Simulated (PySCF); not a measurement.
CH4Cl2FNSi, SMILES N[Si](Cl)(Cl)CF. Geometry: PBE-D3(BJ)/def2-SVP. This is a generated structure with no PubChem entry under its InChIKey; it may be hypothetical. The values are those of a single conformer.

Question: Give the equilibrium geometry at PBE-D3(BJ)/def2-SVP (PySCF confirms it by a frequency run) as Cartesian coordinates in Å. (An estimate is asked for; the answer gives what the named calculation found.)

Answer: Several could match; the one computed here: 
```xyz
10

N     -1.3747    -1.1930    -0.7052
Si    -0.1818    -0.0800    -0.1752
Cl     0.0232     1.6523    -1.3369
Cl    -0.7284     0.4985     1.7361
C      1.5492    -0.8513    -0.2041
F      1.5974    -2.0127     0.5533
H     -2.3541    -1.0361    -0.4565
H     -1.2848    -1.6486    -1.6165
H      1.8361    -1.0746    -1.2592
H      2.2885    -0.1123     0.1809
```
